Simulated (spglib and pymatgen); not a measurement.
Simulated powder pattern, Cu Kα, λ = 1.54184 Å (kinematic, ideal powder, no thermal factors, no anomalous dispersion; the 14 strongest lines at most, above 1 %, up to 2θ = 90°):

```json
[
 {"2θ (°)": "22.04", "I/Imax (%)": "44"},
 {"2θ (°)": "23.46", "I/Imax (%)": "50"},
 {"2θ (°)": "28.56", "I/Imax (%)": "53"},
 {"2θ (°)": "32.41", "I/Imax (%)": "52"},
 {"2θ (°)": "35.01", "I/Imax (%)": "53"},
 {"2θ (°)": "36.37", "I/Imax (%)": "100"},
 {"2θ (°)": "41.23", "I/Imax (%)": "24"},
 {"2θ (°)": "41.99", "I/Imax (%)": "19"},
 {"2θ (°)": "44.52", "I/Imax (%)": "25"},
 {"2θ (°)": "44.95", "I/Imax (%)": "30"},
 {"2θ (°)": "50.21", "I/Imax (%)": "25"},
 {"2θ (°)": "53.40", "I/Imax (%)": "17"},
 {"2θ (°)": "54.12", "I/Imax (%)": "17"},
 {"2θ (°)": "65.12", "I/Imax (%)": "16"}
]
```

Problem. Which structure gives this pattern?
A) CeCoSi3, I4mm (No. 107), a = b = 4.0962 Å, c = 9.4640 Å, α = β = γ = 90.00°
B) CeAl4Co, Pmma (No. 51), a = 7.5838 Å, b = 4.0335 Å, c = 6.8605 Å, α = β = γ = 90.00°
C) CeAlCo, C2/m (No. 12), a = 11.1497 Å, b = 4.4862 Å, c = 4.6772 Å, α = γ = 90.00°, β = 110.62°
D) Ce(CoP)2, I4/mmm (No. 139), a = b = 3.9116 Å, c = 9.3990 Å, α = β = γ = 90.00°

Solution. B, CeAl4Co, Pmma (No. 51), a = 7.5838 Å, b = 4.0335 Å, c = 6.8605 Å, α = β = γ = 90.00°

Other candidates: Ce(CoP)2, DFT-relaxed, Materials Project mp-5820; CeAlCo, DFT-relaxed, Materials Project mp-571542; CeCoSi3, DFT-relaxed, Materials Project mp-1070753.

Coordinates from mp-13504 of the Materials Project (computed, not measured). By spglib and pymatgen, symprec 0.01 Å.
